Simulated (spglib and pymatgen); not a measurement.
This cell was written in a non-standard basis with a shifted origin.

```xyz
12
Lattice="-6.5873 4.5465 -0.9914 9.3399 -0.2495 4.5806 5.1952 -3.0209 -3.0903" Properties=species:S:1:pos:R:3 pbc="T T T"
Os     1.4514     2.8689     0.3083
Os     2.6373    -0.6612    -1.6066
Os     4.7096     0.7245     2.2288
Os    -0.6209     1.4832    -3.5271
Si     3.0150     2.6698     2.2732
Si     6.3057     1.7679     0.7023
Si    10.4137    -0.7116     1.0091
Si     0.9426     1.2841    -1.5623
Si    -0.9619     3.4031    -0.0429
Si     7.1229     0.1902     2.5800
Si     3.1461     0.9236     0.2639
Si     5.0506    -1.1954    -1.2555
```

Task: What is the symmetry of this crystal? Give space group, standard cell and sites.

Result: Monoclinic, point group 2/m, Pearson symbol mS12; the primitive cell holds 6 atoms. Sites, in one of the equivalent choices of origin:

Space group C2/m (No. 12); a = 8.6431 Å, b = 2.9998 Å, c = 7.4864 Å, α = 90.00°, β = 118.94°, γ = 90.00°

```csv
atom,site,symmetry,x,y,z
Si,4i,m,0.3942,0.0000,0.1012
Si,4i,m,0.1418,0.0000,0.5281
Os,4i,m,0.1555,0.0000,0.2025
```

The structure is the DFT-relaxed one (GGA, GGA+U or r2SCAN) of Materials Project entry mp-1072645. By spglib and pymatgen, symprec 0.01 Å.
